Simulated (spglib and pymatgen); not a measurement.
**CaGaAu: a form to analyse**

```yaml
crystal:
  lattice:
    - [7.30571, 0.00000, 0.00000]
    - [0.00000, 4.55653, 0.00000]
    - [0.00000, 0.00000, 7.65970]
  atoms:
    - { symbol: Ca, position: [0.49392, 0.75000, 0.80058] }
    - { symbol: Ca, position: [0.50608, 0.25000, 0.19942] }
    - { symbol: Ca, position: [0.00608, 0.25000, 0.30058] }
    - { symbol: Ca, position: [0.99392, 0.75000, 0.69942] }
    - { symbol: Ga, position: [0.18071, 0.25000, 0.91892] }
    - { symbol: Ga, position: [0.81929, 0.75000, 0.08108] }
    - { symbol: Ga, position: [0.31929, 0.75000, 0.41892] }
    - { symbol: Ga, position: [0.68071, 0.25000, 0.58108] }
    - { symbol: Au, position: [0.79633, 0.25000, 0.90780] }
    - { symbol: Au, position: [0.20367, 0.75000, 0.09220] }
    - { symbol: Au, position: [0.70367, 0.75000, 0.40780] }
    - { symbol: Au, position: [0.29633, 0.25000, 0.59220] }
```

**Question.** What is the symmetry of this crystal? Give space group, standard cell and sites.

**Answer.** Orthorhombic, point group mmm, Pearson symbol oP12; the primitive cell holds 12 atoms. Sites, in one of the equivalent choices of origin:

Space group Pnma (No. 62); a = 7.3057 Å, b = 4.5565 Å, c = 7.6597 Å, α = β = γ = 90.00°

```csv
atom,site,symmetry,x,y,z
Ca,4c,.m.,0.0061,0.2500,0.3006
Ga,4c,.m.,0.1807,0.2500,0.9189
Au,4c,.m.,0.2037,0.7500,0.0922
```

The structure is the DFT-relaxed one (GGA, GGA+U or r2SCAN) of Materials Project entry mp-11811. By spglib and pymatgen, symprec 0.01 Å.
